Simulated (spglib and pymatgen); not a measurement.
Space group I4/mmm (No. 139); a = b = 4.2313 Å, c = 9.8083 Å, α = β = γ = 90.00°

| atom | site | symmetry | x | y | z |
|---|---|---|---|---|---|
| Yb | 2a | 4/mmm | 0.0000 | 0.0000 | 0.0000 |
| Si | 4e | 4mm | 0.0000 | 0.0000 | 0.3782 |
| Pt | 4d | -4m2 | 0.0000 | 0.5000 | 0.2500 |

Task: Decompose the zone-centre vibrations into irreducible representations and say which are IR or Raman active.

Result: Point group 4/mmm, 5 atoms in the primitive cell, 15 modes. Γ = A1g + B1g + 2Eg + 3A2u + 3Eu. Acoustic: A2u + Eu. IR active: 2A2u + 2Eu. Raman active: A1g + B1g + 2Eg. Silent: none. (Labels as in phonopy's character tables, standard setting.)

Structure: Materials Project mp-4936, relaxed with DFT. By spglib and pymatgen, symprec 0.01 Å.
